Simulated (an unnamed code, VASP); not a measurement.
# CaCdSO in two plane-wave programs, part 2 of 2

One calculation is typed for both programs; each brings its own data sets and cutoff. How far apart do they land? The cell is invented: As first built, before any earlier steps moved the atoms (in the runner's words): it takes the Cd2TeS structure with some of its atoms replaced by other elements, volume scaled by an estimate. It may not be a known or stable phase. The cell is taken from a series of VASP runs on this material, whose earlier steps may have relaxed, scaled or displaced it; both programs get it as it stands.

VASP 6.6.1 and the unnamed code.

So far. Step 2 (VASP: band structure, HSE06): Within 0.02 Å the cell has space group Cm; at a tight tolerance a small distortion makes it P1. Spin-orbit coupling is off here; it would split degenerate levels.

## Step 3: unnamed code: band structure, HSE06

Level of this step: the unnamed code beside VASP: Kohn-Sham DFT, plane waves, HSE06 (unnamed code).

The unnamed code runs on its default PAW (the set named soft_2) files.

The same cell, functional, mesh and smearing now go to the unnamed code, which takes its cutoff from its data sets.

input.yaml

```yaml
crystal:
  lattice:
    - [3.9936749257, 0.0040281019, 0.0069132978]
    - [-1.9932527652, 3.4498953505, 0.0020860786]
    - [0.0103428554, 0.0070203426, 6.6224962385]
  atoms:
    - { symbol: Cd, position: [0.6665824043, 0.3379400382, 0.5222417658] }
    - { symbol: Ca, position: [0.9972965735, 0.0019716231, 0.9575065359] }
    - { symbol: S, position: [0.6615469554, 0.333806233, 0.1450350425] }
    - { symbol: O, position: [0.9975140668, 0.0030691058, 0.6235846559] }
hamiltonian:
  xc: { exchange: pbe, correlation: pbe, exx: { coeff: 0.25, omega: 0.2 } }
  pseudopotentials: { kind: paw }
kpoints:
  mp_grid: { grid: [4, 4, 2] }
  band_path:
    path:
      - [0.5, -0.5, 0.0]
      - [0.2, -0.2, 0.0]
      - [0.0, 0.0, 0.0]
      - [0.0, 0.0, 0.1]
      - [0.0, 0.0, 0.5]
      - [0.3, -0.3, 0.3]
      - [0.0, 0.0, 0.0]
      - [-0.4, 0.0, -0.4]
      - [0.0, -0.3, -0.3]
      - [0.0, 0.0, 0.0]
      - [-0.3, 0.0, 0.0]
      - [0.0, -0.4, 0.0]
      - [0.0, 0.0, 0.0]
    npoints: 1
scf:
  occupations: { method: fermi_dirac, width: 0.05 }
  n_extra_bands: 8
output:
  forces: true
  stress: true
  eigenvalues: true
  write_density: true
  write_potential: true
  elf: true
  volumetric_format: npy
```

Run with:

```
> dft run input.yaml --threads 4 --pin off --max-ram 9216MiB --backend cpu --events-out ev --progress --plain --runs-dir out
```

Numbers of over 12 decimals in the logs are rounded to 6 here.

The program printed:

```text
Warning: output.stress: scf.convergence.dr2_threshold = 1e-7 eV (the SCF's general default) is looser than the 4e-10 eV advised for a printed stress (1e-10 eV for each atom of the cell: 4). What an SCF threshold leaves in a stress goes as its square root, and in the free energy as the threshold itself, and one threshold admits the most on a small cell: [figures from the program's tests cut] Set scf.convergence.dr2_threshold to 4e-10 eV or tighter. The threshold is an SCF's pass mark: one that does not reach it within its budget of iterations ends unconverged, or closes short of it on a stop that the run arms, and scf.convergence.dr2_threshold's page says what that costs each kind of run
Warning: output.stress: scf.exx.energy_threshold = 1e-6 eV is looser than the 4e-8 eV advised for a stress under a hybrid functional (1e-8 eV for each atom of the cell: 4). Every SCF of the exchange loop can meet its threshold on dr2 while the loop round them stops early: no threshold on dr2 bounds what that leaves in the stress. Set scf.exx.energy_threshold to 4e-8 eV or tighter. The threshold is the loop's pass mark: a loop that does not reach it within its budget of cycles ends unconverged, and scf.exx.energy_threshold's page has the law
scf.n_extra_bands = 8 over 21 filled bands (N_el = 42.0): the run solves 29 bands
Engine: dft, aarch64-unknown-linux-gnu
Pseudopotentials: kind: paw
Pseudopotential: Cd, paw, valence charge 20, recommended cutoff 420 eV (normal), Cd.paw
Pseudopotential: Ca, paw, valence charge 10, recommended cutoff 420 eV (normal), Ca.paw
Pseudopotential: S, paw, valence charge 6, recommended cutoff 420 eV (normal), S.paw
Pseudopotential: O, paw, valence charge 6, recommended cutoff 420 eV (normal), O.paw
Functional definition: unnamed
  parameter a_1 = 0.25
  parameter omega_1 = 0.2/angstrom
  exchange = pbe_x + (-a_1)*pbe_x_sr(omega_1) + a_1*exact_x_sr(omega_1)
  correlation = pbe_c
Crystal: 4 atoms, lattice volume = 91.296 Å³
Basis set: ecut = 420 eV, 1769 PW (Γ), exchange–correlation on 54×54×90 points (8 copies of the dense FFT grid, shifted against one another)
Bands: 29, of which v1, the nominal top of the filled ones, is band 21 counted from 1 (20 counted from 0)
Symmetry: 1 space group operations
Space group: P1 (ITA 1), of the structure as read, at distance tolerance 4.5e-5 Å
k-points: 20 of 32 (time reversal used)
Non-local potential: Cd, projectors of the file, l = 0: 3, l = 1: 2, l = 2: 2, l = 3: 1
Non-local potential: Ca, projectors of the file, l = 0: 3, l = 1: 2, l = 2: 2
Non-local potential: S, projectors of the file, l = 0: 2, l = 1: 2, l = 2: 2
Non-local potential: O, projectors of the file, l = 0: 2, l = 1: 2, l = 2: 1
PAW form: soft (Blöchl's): semilocal exchange-correlation on the pseudo side does not see the compensation charge
PAW frozen core: Cd, regenerated for the run's functional, and the local potential with it (the file was generated under x = pbe(κ = 0.804, μ = 0.219515), c = pbe(β = 0.066725))
PAW frozen core: Ca, regenerated for the run's functional, and the local potential with it (the file was generated under x = pbe(κ = 0.804, μ = 0.219515), c = pbe(β = 0.066725))
PAW frozen core: S, regenerated for the run's functional, and the local potential with it (the file was generated under x = pbe(κ = 0.804, μ = 0.219515), c = pbe(β = 0.066725))
PAW frozen core: O, regenerated for the run's functional, and the local potential with it (the file was generated under x = pbe(κ = 0.804, μ = 0.219515), c = pbe(β = 0.066725))
PAW one-centre angular grid: Cd, 590 points (default); XC on 64 Gauss nodes
PAW one-centre angular grid: Ca, 110 points (default); XC on 64 Gauss nodes
PAW one-centre angular grid: S, 110 points (default); XC on 64 Gauss nodes
PAW one-centre angular grid: O, 110 points (default); XC on 96 Gauss nodes
Initial density: superposition of atomic densities (neutral atoms: chi_scale 0, normalization atom), corrected by the library's trained network
Initial wavefunctions: pseudopotential atomic-orbital guess
Functional: x = pbe(κ = 0.804, μ = 0.219515), c = pbe(β = 0.066725), warm-up for x = pbe(κ = 0.804, μ = 0.219515) + 0.25 (exact − pbe) at short range (hse, ω = 0.2 Å⁻¹), c = pbe(β = 0.066725)
SCF iter   1: F=—  HF=-11543.753870 eV  |F-HF|=—  |Δ(HF+E_count)|=         —  Δρ=1.81e-3  dr2=3.74e-3  ethr=1.77e-3  ⟨swp⟩=11.5  Hψ=3022  notcnv=0
preconditioner: auto → none  [insulator: Δε(μ)=0.484 eV  Ē_g=14.000 eV  σ=0.050 eV  W_gap=0.98  n_scr=22 (ndim 8)  ℏωp=22.0 eV  f_vac=0.110  D(μ)=0.05/eV (n_scr^D=0)]
SCF iter   2: F=—  HF=-11543.753790 eV  |F-HF|=—  |Δ(HF+E_count)|=   8.05e-5  Δρ=7.79e-4  dr2=3.96e-4  ethr=8.90e-6  ⟨swp⟩=4.1  Hψ=1662  notcnv=0  defer=5
SCF iter   3: F=—  HF=-11543.753945 eV  |F-HF|=—  |Δ(HF+E_count)|=   1.55e-4  Δρ=4.38e-4  dr2=2.06e-4  ethr=9.43e-7  ⟨swp⟩=3.0  Hψ=1234  notcnv=0
SCF iter   4: F=—  HF=-11543.753979 eV  |F-HF|=—  |Δ(HF+E_count)|=   3.35e-5  Δρ=3.27e-4  dr2=9.23e-5  ethr=4.90e-7  ⟨swp⟩=3.9  Hψ=1162  notcnv=0
iter 5 solved again at ethr=1.79e-8 eV; its pass at ethr=2.20e-7 eV (dr2=7.52e-6 eV) is discarded
SCF iter   5: F=-11543.753980 eV  HF=-11543.753980 eV  |F-HF|=6.06e-7  |Δ(HF+E_count)|=   1.01e-6  Δρ=7.38e-5  dr2=8.06e-6  ethr=1.79e-8  ⟨swp⟩=2.5  Hψ=2084  notcnv=0
[...]
SCF iter   6: F=—  HF=-11548.541532 eV  |F-HF|=—  |Δ(HF+E_count)|=   2.22e-4  Δρ=2.22e-4  dr2=4.21e-5  ethr=1.92e-7  ⟨swp⟩=4.0  Hψ=1353  notcnv=0
SCF iter   7: F=-11548.541520 eV  HF=-11548.541523 eV  |F-HF|=2.99e-6  |Δ(HF+E_count)|=   9.10e-6  Δρ=3.81e-5  dr2=2.59e-6  ethr=9.57e-8  ⟨swp⟩=3.0  Hψ=1140  notcnv=0
SCF 2 stopped early in 7 iterations: F = -11548.541520 eV  dr2 = 2.59e-6
  Residual-converged pass: ⟨swp⟩=4.0  Hψ=1644  notcnv=0  max |occ|·‖R‖ = 5.9e-6 eV (tolerance 6.7e-6 eV)  dr2=2.55e-6  dr2_onsite=1.01e-7  max |Δocc| = 9.9e-12
  greatest PAW one-centre occupation: 1.001 electrons in one spin orbital (limit 2), on the Cd atom at site 0 (counted from 0), in its partial waves of l = 1
hybrid outer 1: dexx = +1.866e-2 eV, tail = 4.69e-5 eV
Exchange kernel: α = 0.2500, screened, ω = 0.2000 Å⁻¹, Wigner–Seitz truncation, v(0) = 1096.8322 eV·Å³, q-mesh 4×4×2, nearest image of the exchange supercell L = 13.25 Å, pair-density grid 20×20×32, without the augmentation charges, whose exchange is taken in its separable form by FFT convolution over the k-point mesh (sized by the pseudopotential files, 24×24×45 at the most), smooth part of the exact exchange by density-matrix convolution
Frozen-core exchange: fock
SCF iter   1: F=—  HF=-11548.541470 eV  |F-HF|=—  |Δ(HF+E_count)|=         —  Δρ=6.48e-5  dr2=3.06e-6  ethr=5.58e-7  ⟨swp⟩=6.2  Hψ=1513  notcnv=0
preconditioner: auto → none  [insulator: Δε(μ)=1.454 eV  Ē_g=16.335 eV  σ=0.050 eV  W_gap=1.00  n_scr=22 (ndim 8)  ℏωp=22.0 eV  f_vac=0.117  D(μ)=0.00/eV (n_scr^D=0)]
SCF iter   2: F=—  HF=-11548.541469 eV  |F-HF|=—  |Δ(HF+E_count)|=   3.15e-7  Δρ=2.18e-5  dr2=2.28e-7  ethr=6.09e-9  ⟨swp⟩=3.2  Hψ=1305  notcnv=0
SCF iter   3: F=—  HF=-11548.541470 eV  |F-HF|=—  |Δ(HF+E_count)|=   3.88e-7  Δρ=1.10e-5  dr2=4.89e-8  ethr=4.12e-10  ⟨swp⟩=4.6  Hψ=1624  notcnv=0
SCF iter   4: F=—  HF=-11548.541470 eV  |F-HF|=—  |Δ(HF+E_count)|=   1.33e-8  Δρ=2.26e-6  dr2=4.54e-9  ethr=1.03e-10  ⟨swp⟩=3.0  Hψ=1286  notcnv=0
SCF iter   5: F=-11548.541470 eV  HF=-11548.541470 eV  |F-HF|=7.68e-10  |Δ(HF+E_count)|=   6.51e-9  Δρ=1.44e-6  dr2=1.02e-9  ethr=9.17e-12  ⟨swp⟩=4.9  Hψ=1489  notcnv=0  defer=13
SCF 3 converged in 5 iterations: F = -11548.541470 eV  dr2 = 1.02e-9
  Residual-converged pass: ⟨swp⟩=3.0  Hψ=1251  notcnv=0  max |occ|·‖R‖ = 5.5e-7 eV (tolerance 6.3e-7 eV)  dr2=1.02e-9  dr2_onsite=1.43e-10  max |Δocc| = 8.9e-16
hybrid outer 2: dexx = +5.515e-7 eV, tail = 3.28e-8 eV, Δε = 3.79e-3 eV (about 1.22e-4 eV left of the loop's levels), ΔF = 9.15e-3 eV/Å (tail 1.37e-3)
Exchange kernel: α = 0.2500, screened, ω = 0.2000 Å⁻¹, Wigner–Seitz truncation, v(0) = 1096.8322 eV·Å³, q-mesh 4×4×2, nearest image of the exchange supercell L = 13.25 Å, pair-density grid 20×20×32, without the augmentation charges, whose exchange is taken in its separable form by FFT convolution over the k-point mesh (sized by the pseudopotential files, 24×24×45 at the most), smooth part of the exact exchange by density-matrix convolution
Frozen-core exchange: fock
SCF iter   1: F=—  HF=-11548.541470 eV  |F-HF|=—  |Δ(HF+E_count)|=         —  Δρ=2.12e-6  dr2=1.19e-9  ethr=3.91e-10  ⟨swp⟩=7.1  Hψ=1577  notcnv=0
preconditioner: auto → none  [insulator: Δε(μ)=1.454 eV  Ē_g=16.336 eV  σ=0.050 eV  W_gap=1.00  n_scr=22 (ndim 8)  ℏωp=22.0 eV  f_vac=0.117  D(μ)=0.00/eV (n_scr^D=0)]
SCF iter   2: F=-11548.541470 eV  HF=-11548.541470 eV  |F-HF|=3.46e-11  |Δ(HF+E_count)|=  2.18e-10  Δρ=5.51e-7  dr2=1.66e-10  ethr=2.60e-12  ⟨swp⟩=3.5  Hψ=1270  notcnv=0
SCF 4 converged in 2 iterations: F = -11548.541470 eV  dr2 = 1.66e-10
  Residual-converged pass: ⟨swp⟩=2.9  Hψ=1037  notcnv=0  max |occ|·‖R‖ = 6.5e-7 eV (tolerance 6.6e-7 eV)  dr2=1.66e-10  dr2_onsite=1.34e-11  max |Δocc| = 0.0e0
hybrid outer 3: dexx = +5.318e-10 eV, tail = 3.74e-10 eV, Δε = 1.15e-4 eV (about 1.85e-5 eV left of the loop's levels), ΔF = 4.48e-4 eV/Å (tail 3.35e-4)
NSCF: frozen V_eff on 13 k-points
hybrid SCF converged: 3 outer / 14 inner (+5 warm-up), last move |dexx| = 5.32e-10 eV, tail = 3.74e-10 eV
Stability not checked: this state was not tested for a lower state beside it, because the functional holds exact exchange (a hybrid, or Hartree-Fock), whose exchange loop this test does not read (fock_operator; see scf.lower_state_search)
Free energy (F): -11548.541470 eV
Frozen-core exchange: fock
Harris-Foulkes:  -11548.541470 eV  (|F-HF|=3.46e-11)
Internal energy: -11548.541470 eV  (E = F + TS)
E sigma→0 (E₀):  -11548.541470 eV
Entropy (-TS):   -0.000000 eV (-0.000 meV/atom)
Fermi energy:    5.268758 eV
--- Per-component energies (eV) ---
  E_band       = -776.352074
  E_kinetic    = 1066.585568
  E_local      = -5582.819051  (includes V_loc(G=0)·N_el)
  E_nonlocal   = 174.256184
  E_hartree    = 2444.694246
  E_xc         = -387.426369
  E_vxc        = -455.784524  (∫ρ·V_xc dr)
  E_exx        = -148.062044  (= α·E_x^exact, valence–valence)
  E_paw        = -5656.677402  (= ΣΔE_a)
  E_vpaw       = -571.857060  (= ΣTr[D̂ρ^β])
  E_aug_tail   = 0.002350  (compensation charges beyond the density's cutoff)
  E_ewald      = -3458.220523
  E_core_change = -0.874429  (= ΣΔE_core)
  E_smearing   = -0.000000  (= −TS)
  E_closure    = 0.000000  (closes the sum)
  Σ components = -11548.541470   (vs F -11548.541470, Δ=-1.82e-12)
--- Forces (eV/Å), atoms counted from 1 ---
  atom   1  Cd     0.00412223     0.00315849    -0.04870414
  atom   2  Ca    -0.00249694     0.00446041    -0.06280597
  atom   3  S      0.00100381    -0.00245669     0.05093950
  atom   4  O     -0.00262894    -0.00516353     0.06050802
  max |Σ_I F_I| component: 6.26e-5 eV/Å
--- Stress (GPa, compression-positive) ---
       -1.146490       0.004282      -0.024464
        0.004282      -1.133755      -0.022163
       -0.024464      -0.022163      -1.627596
  P = ⅓ Tr σ = -1.3026 GPa (-13.026 kbar)
--- Band table (eV; the first three rows and the last of 20) ---
  k-point 0: bands = [... 17 lower, 3.6645, 3.6691, 4.4052, 4.4174, 5.9543, 11.8698, 11.9062, 11.9324, ... 4 higher]
  k-point 1: bands = [... 17 lower, 3.6113, 3.6131, 4.4897, 4.4999, 7.5124, 9.5794, 11.8206, 11.8492, ... 4 higher]
  k-point 2: bands = [... 17 lower, 3.3457, 3.4750, 3.6243, 4.3592, 7.7367, 10.4992, 11.7676, 12.1796, ... 4 higher]
  k-point 19: bands = [... 17 lower, 2.9644, 3.2850, 3.8084, 4.3964, 9.3760, 10.2487, 10.8198, 11.6940, ... 4 higher]
```

The job ended after 55 s (4 threads of Arm Neoverse V2, shared host; peak memory 1.4 GiB; 3.4 min of CPU time).

Reading the cycles: dr2 is the Hartree energy of the density residual (eV), the measure of convergence; HF is the Harris–Foulkes estimate of the energy, which meets the free energy F at convergence.

## Step 4: Side by side

Known differences besides the potentials themselves: exact exchange at q = 0 is treated differently, which shows on coarse meshes; VASP keeps PBE cores, the unnamed code makes them for the functional; the data sets hold 42 valence electrons in the unnamed code (default PAW (the set named soft_2) files) and 34 in VASP; the cutoff is 420 eV in the unnamed code and 520 eV in VASP; VASP takes a coarser grid for exact exchange (PRECFOCK = Fast). Total energies have different zeros and are not compared.

The two programs side by side:

```
                     quantity  unnamed  VASP  difference
gap over the path points (eV)   1.454  1.444      +0.011
```

Forces (eV/Å; atoms numbered as in POSCAR):

```
atom        unnamed x, y, z           VASP x, y, z
 Cd1   0.004, 0.003, -0.049   0.003, 0.002, -0.049
 Ca2  -0.002, 0.004, -0.063  -0.002, 0.004, -0.022
  S3   0.001, -0.002, 0.051   0.001, -0.003, 0.036
  O4  -0.003, -0.005, 0.061  -0.001, -0.004, 0.034
```

Levels at points of the path, from each program's valence-band top (eV; 4 filled, then empty):

```
k (reciprocal lattice)                                 unnamed                                    VASP
    0.500 -0.500 0.000  -1.65 -1.47 -1.08 -0.20 4.81 5.52 6.69  -1.65 -1.47 -1.07 -0.20 4.80 5.52 6.69
    0.200 -0.200 0.000  -1.05 -0.90 -0.74 -0.12 2.76 6.29 7.39  -1.05 -0.90 -0.74 -0.12 2.76 6.29 7.41
     0.000 0.000 0.000  -0.83 -0.83 -0.10 -0.08 1.45 7.37 7.41  -0.83 -0.83 -0.10 -0.08 1.44 7.37 7.41
     0.000 0.000 0.100  -0.84 -0.84 -0.09 -0.07 1.57 7.22 7.40  -0.84 -0.84 -0.09 -0.07 1.56 7.22 7.41
     0.000 0.000 0.500   -0.89 -0.89 -0.01 0.00 3.01 5.08 7.32   -0.89 -0.89 -0.01 0.00 3.00 5.08 7.33
    0.300 -0.300 0.300  -1.29 -1.12 -0.69 -0.10 4.06 5.63 6.47  -1.29 -1.12 -0.69 -0.10 4.06 5.63 6.48
     0.000 0.000 0.000  -0.83 -0.83 -0.10 -0.08 1.45 7.37 7.41  -0.83 -0.83 -0.10 -0.08 1.44 7.37 7.41
   -0.400 0.000 -0.400  -1.46 -1.18 -0.74 -0.09 4.70 5.61 6.37  -1.46 -1.18 -0.74 -0.09 4.70 5.61 6.38
   0.000 -0.300 -0.300  -1.29 -1.13 -0.69 -0.11 4.06 5.63 6.48  -1.29 -1.13 -0.69 -0.10 4.06 5.63 6.48
     0.000 0.000 0.000  -0.83 -0.83 -0.10 -0.08 1.45 7.37 7.41  -0.83 -0.83 -0.10 -0.08 1.44 7.37 7.41
```

The forces differ by 15 meV/Å r.m.s., which is 69.1 % of the r.m.s. force of 0.02 eV/Å (both taken over all components). Among the levels compared at these points, filled levels agree within 5 meV and empty ones within 11 meV.

## Step 5: Other set-ups

Further runs change the set-up of one program: the unnamed code's method, potentials or start, or VASP's data sets, cutoff or form of LDA. The table gives the unnamed code less VASP for each quantity, since a change that brings one quantity closer may part another.

```
                 run  r.m.s. force difference (meV/Å)  gap over the path points (eV)
            as above                               15                          0.011
cores kept as stored                               14                          0.011
```

The further unnamed-code run took 57 s on 4 threads of Arm Neoverse V2, shared host.

## Step 6: What came out

| Item | Value |
| --- | --- |
| r.m.s. force difference (band structure, HSE06) | 15 meV/Å |

In words: The r.m.s. force difference is 15 meV/Å (band structure, HSE06), beyond the 12 meV/Å picked in this series as the mark of a large difference. For band structure, HSE06, no further run moves any of the tabulated differences by more than a quarter of its size. 2 further runs of this series are not shown here. How closely two codes agree says nothing of how well the functional describes the real material.

[Lines on the potential files, build, host, timing and source positions are cut from VASP's logs without a mark.]

[Logs are printed without paths, hosts, clocks, repeated set-up lines and the standing remarks that a program may print on its own settings, such as how far it seeks lower states.]

[Hosts, paths, dates, database ids (printed as entryN), source tags and the programs' standing remarks are cut or masked in the printed files.]
